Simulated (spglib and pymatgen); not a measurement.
**Sm$_{2}$P$_{3}$Pt$_{4}$ in I-4m2**

Space group I-4m2 (No. 119); a = 4.1447 Å, b = 4.1447 Å, c = 18.9447 Å, α = 90.00°, β = 90.00°, γ = 90.00°

| atom | site | symmetry | x | y | z |
|---|---|---|---|---|---|
| Sm | 4e | 2mm. | 0.0000 | 0.0000 | 0.3724 |
| P | 4e | 2mm. | 0.0000 | 0.0000 | 0.0738 |
| P | 2c | -4m2 | 0.0000 | 0.5000 | 0.2500 |
| Pt | 4e | 2mm. | 0.0000 | 0.0000 | 0.1961 |
| Pt | 4f | 2mm. | 0.0000 | 0.5000 | 0.0006 |

Expand the sites to the full conventional cell.

18 atoms, in fractional coordinates:

```json
[
 {"atom": "Sm", "x": "0.0000", "y": "0.0000", "z": "0.3724"},
 {"atom": "Sm", "x": "0.0000", "y": "0.0000", "z": "0.6276"},
 {"atom": "Sm", "x": "0.5000", "y": "0.5000", "z": "0.1276"},
 {"atom": "Sm", "x": "0.5000", "y": "0.5000", "z": "0.8724"},
 {"atom": "P", "x": "0.0000", "y": "0.0000", "z": "0.0738"},
 {"atom": "P", "x": "0.0000", "y": "0.0000", "z": "0.9262"},
 {"atom": "P", "x": "0.5000", "y": "0.5000", "z": "0.4262"},
 {"atom": "P", "x": "0.5000", "y": "0.5000", "z": "0.5738"},
 {"atom": "P", "x": "0.0000", "y": "0.5000", "z": "0.2500"},
 {"atom": "P", "x": "0.5000", "y": "0.0000", "z": "0.7500"},
 {"atom": "Pt", "x": "0.0000", "y": "0.0000", "z": "0.1961"},
 {"atom": "Pt", "x": "0.0000", "y": "0.0000", "z": "0.8039"},
 {"atom": "Pt", "x": "0.5000", "y": "0.5000", "z": "0.3039"},
 {"atom": "Pt", "x": "0.5000", "y": "0.5000", "z": "0.6961"},
 {"atom": "Pt", "x": "0.0000", "y": "0.5000", "z": "0.0006"},
 {"atom": "Pt", "x": "0.0000", "y": "0.5000", "z": "0.4994"},
 {"atom": "Pt", "x": "0.5000", "y": "0.0000", "z": "0.5006"},
 {"atom": "Pt", "x": "0.5000", "y": "0.0000", "z": "0.9994"}
]
```

Structure: Materials Project mp-1219170, relaxed with DFT. Worked out with spglib and pymatgen to 0.01 Å.
